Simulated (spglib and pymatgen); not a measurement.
Space group P6₃mc (No. 186); a = b = 6.3181 Å, c = 9.6188 Å, α = β = 90.00°, γ = 120.00°

```json
[
 {"atom": "Sc", "site": "2b", "symmetry": "3m.", "x": "0.6667", "y": "0.3333", "z": "0.0318"},
 {"atom": "Zn", "site": "2b", "symmetry": "3m.", "x": "0.6667", "y": "0.3333", "z": "0.4200"},
 {"atom": "Mo", "site": "6c", "symmetry": ".m.", "x": "0.1645", "y": "0.3291", "z": "0.2455"},
 {"atom": "O", "site": "6c", "symmetry": ".m.", "x": "0.3399", "y": "0.1700", "z": "0.1474"},
 {"atom": "O", "site": "6c", "symmetry": ".m.", "x": "0.0357", "y": "0.5178", "z": "0.3763"},
 {"atom": "O", "site": "2a", "symmetry": "3m.", "x": "0.0000", "y": "0.0000", "z": "0.3550"},
 {"atom": "O", "site": "2b", "symmetry": "3m.", "x": "0.3333", "y": "0.6667", "z": "0.1290"}
]
```

Primitive lattice vectors (Å):
```
 6.3181   0.0000   0.0000
-3.1590   5.4716   0.0000
 0.0000   0.0000   9.6188
```

Q: Compute the reciprocal basis b1, b2, b3 (a_i·b_j = 2π δ_ij).

A: rows in 1/Å:
```
0.9945  0.5742  0.0000
0.0000  1.1483  0.0000
0.0000  0.0000  0.6532
```

Zone volume 0.7460 Å⁻³.

Q: Reduce the Γ-centred 6×6×4 Monkhorst–Pack mesh by symmetry and time reversal: how many points are left?

A: 21 of 144.

Q: Give a standard band path and its points in this reciprocal basis.

A: Several could match; the one computed here: the path of Hinuma et al. (seekpath, lattice type hP2): Γ–M, M–K, K–Γ, Γ–A, A–L, L–H, H–A, L–M, H–K.

```tsv
point	k1	k2	k3
Γ	0.0000	0.0000	0.0000
M	0.5000	0.0000	0.0000
K	0.3333	0.3333	0.0000
A	0.0000	0.0000	0.5000
L	0.5000	0.0000	0.5000
H	0.3333	0.3333	0.5000
```

Coordinates from mp-18282 of the Materials Project (computed, not measured). By spglib and pymatgen, symprec 0.01 Å.
